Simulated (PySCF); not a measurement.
Isomers of C2H3NO. Gas-phase values, no solvent. One relaxed conformer stands for each flexible species; it need not be the lowest. Strings in code marks are SMILES.

All values below come from B3LYP-D3(BJ)/def2-TZVP (PySCF). All candidates: neutral, multiplicity 1. B3LYP has the VWN-RPA correlation part, as in Gaussian. Delta-SCF ions had no search for a lower state. Excitations are Tamm–Dancoff values on a coarser integration grid. The basis has no diffuse functions, so Rydberg states are missing or too high.

```json
{
  "vertical ionisation energy (Delta-SCF)": "8.63 eV",
  "HOMO": "-5.99 eV",
  "S1 excitation (TDA)": "3.34 eV"
}
```

### Question
Which member has these values?
A. `NC=C=O`
B. `[H]/N=C1\CO1`
C. `N=C=CO`
D. `NC#CO`

### Answer
C, `N=C=CO`. The others give `NC=C=O`: 9.32 eV, -6.61 eV, 3.50 eV; `[H]/N=C1\CO1`: 10.50 eV, -7.77 eV, 6.38 eV; `NC#CO`: 8.56 eV, -5.91 eV, 5.23 eV
